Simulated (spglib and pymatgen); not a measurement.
Simulated powder pattern, Co Kα, λ = 1.79026 Å (kinematic, ideal powder, no thermal factors, no anomalous dispersion; the 14 strongest lines at most, above 1 %, up to 2θ = 90°):

| 2θ (°) | I/Imax (%) |
|---|---|
| 22.78 | 100 |
| 23.38 | 31 |
| 23.53 | 51 |
| 26.69 | 86 |
| 26.90 | 35 |
| 37.23 | 36 |
| 38.15 | 85 |
| 38.35 | 79 |
| 45.52 | 30 |
| 45.62 | 30 |
| 54.98 | 74 |
| 55.44 | 38 |
| 68.69 | 28 |
| 69.89 | 39 |

**Question.** Pick the candidate that matches the pattern.
A) Na3CoF6, P2₁/c (No. 14), a = 5.3690 Å, b = 5.6080 Å, c = 9.3547 Å, α = γ = 90.00°, β = 124.63°
B) Na3InF6, P2₁/c (No. 14), a = 5.5642 Å, b = 5.8287 Å, c = 9.7023 Å, α = γ = 90.00°, β = 123.45°
C) Na8CoO6, P6₃cm (No. 185), a = b = 6.2542 Å, c = 12.5253 Å, α = β = 90.00°, γ = 120.00°
D) Na2SnF6, P4₂/mnm (No. 136), a = b = 5.0226 Å, c = 10.0306 Å, α = β = γ = 90.00°

**Answer.** A, Na3CoF6, P2₁/c (No. 14), a = 5.3690 Å, b = 5.6080 Å, c = 9.3547 Å, α = γ = 90.00°, β = 124.63°

Other candidates: Na8CoO6, DFT-relaxed, Materials Project mp-764233; Na3InF6, DFT-relaxed, Materials Project mp-1210420; Na2SnF6, DFT-relaxed, Materials Project mp-8081.

Structure: Materials Project mp-1210465, relaxed with DFT. (spglib and pymatgen; tolerance 0.01 Å.)
